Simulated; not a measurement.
A self-consistent single point of CdS (R3m, 2 atoms in the cell) with the unnamed code.

Computed with PBE (plane waves, PAW; the unnamed code).

The change in words: lattice scaled by 0.98; kpoints.mp_grid.grid: 7 7 7 → 13 13 13. Reference geometry:
```xyz
2
Lattice="0.0000 2.8954 2.8954 2.8954 0.0000 2.8954 2.8954 2.8954 0.0000" Properties=species:S:1:pos:R:3 pbc="T T T"
Cd     0.0289     0.0289     0.0289
S      1.4477     1.4477     1.4477
```

Reference input (self-consistent single point, DFT, PBE, plane waves, default PAW files): basis.ecutwfc = 420 eV; kpoints.mp_grid.grid = 7 7 7; hamiltonian.xc = pbe; hamiltonian.pseudopotentials = {kind: paw} (the program's default PAW files); scf.occupations.method = fermi_dirac; scf.occupations.width = 0.02 eV. This run's input differs from it in these lines:

Input for the unnamed code:
```diff
@@ -2,5 +2,5 @@
   lattice:
-    - [0.000000, 2.895450, 2.895450]
-    - [2.895450, 0.000000, 2.895450]
-    - [2.895450, 2.895450, 0.000000]
+    - [0.000000, 2.837541, 2.837541]
+    - [2.837541, 0.000000, 2.837541]
+    - [2.837541, 2.837541, 0.000000]
   atoms:
@@ -11,3 +11,3 @@
 kpoints:
-  mp_grid: { grid: [7, 7, 7] }
+  mp_grid: { grid: [13, 13, 13] }
 hamiltonian:
```

Output, abridged:

```
SCF iter   1: F=—  HF=-9157.654881 eV  |F-HF|=—  |Δ(HF+E_count)|=         —  Δρ=6.24e-4  dr2=1.58e-4  ethr=1.77e-3  ⟨swp⟩=5.9  Hψ=20634  notcnv=0
all-band conjugate gradients solve this SCF's bands
preconditioner: auto → none
SCF iter   2: F=—  HF=-9157.655502 eV  |F-HF|=—  |Δ(HF+E_count)|=   6.21e-4  Δρ=3.30e-4  dr2=2.99e-5  ethr=6.09e-7  ⟨swp⟩=2.7  Hψ=9142  notcnv=0
SCF iter   3: F=—  HF=-9157.655534 eV  |F-HF|=—  |Δ(HF+E_count)|=   3.27e-5  Δρ=1.17e-4  dr2=3.10e-6  ethr=1.15e-7  ⟨swp⟩=2.7  Hψ=7579  notcnv=0
SCF iter   4: F=—  HF=-9157.655559 eV  |F-HF|=—  |Δ(HF+E_count)|=   2.50e-5  Δρ=3.28e-5  dr2=2.88e-7  ethr=1.19e-8  ⟨swp⟩=2.0  Hψ=6006  notcnv=0
iter 5 did not close the SCF: its close was put off for the readings that it lacked (scf_convergence_deferred on its scf_iter line)
SCF iter   5: F=-9157.655561 eV  HF=-9157.655561 eV  |F-HF|=7.32e-8  |Δ(HF+E_count)|=   2.00e-6  Δρ=9.20e-6  dr2=4.16e-8  ethr=1.11e-9  ⟨swp⟩=2.0  Hψ=6006  notcnv=0
SCF iter   6: F=-9157.655562 eV  HF=-9157.655562 eV  |F-HF|=1.10e-9  |Δ(HF+E_count)|=   8.97e-8  Δρ=4.29e-6  dr2=4.95e-9  ethr=1.60e-10  ⟨swp⟩=2.0  Hψ=13860  notcnv=0
SCF 1 converged in 6 iterations: F = -9157.655562 eV  dr2 = 4.95e-9
Free energy (F): -9157.655562 eV
Internal energy: -9157.655562 eV  (E = F + TS)
E sigma→0 (E₀):  -9157.655562 eV
Fermi energy:    8.810326 eV
--- Forces (eV/Å), atoms counted from 1 ---
  atom   1  Cd    -0.21468778    -0.21468778    -0.21468778
  atom   2  S      0.21468427     0.21468427     0.21468427
--- Stress (GPa, compression-positive) ---
        9.443952       1.112989       1.112989
        1.112989       9.443952       1.112989
        1.112989       1.112989       9.443952
  P = ⅓ Tr σ = 9.4440 GPa (94.440 kbar)
  The stress holds the Pulay correction. Without it, at fixed plane waves, as pw.x and ABINIT print it: P = 9.4033 GPa
```

The run converged in 6 iterations. Against the reference run the free energy goes up by 60.2 meV/atom, the pressure goes from 4.43 to 9.44 GPa, the largest force goes from 0.309 to 0.372 eV/Å and the gap on the mesh goes from 1.186 to 1.315 eV.

The starting cell has typed, rounded lattice constants, without a prior relaxation at this level. Its lattice was rescaled by up to half a per cent. One atom was moved a little off its site on purpose. For this run, on top of that: lattice scaled by 0.98. With a pressure of about 9 GPa the cell is away from its equilibrium volume at this level. The unnamed code's pressure includes its estimate of the finite-basis (Pulay) stress.
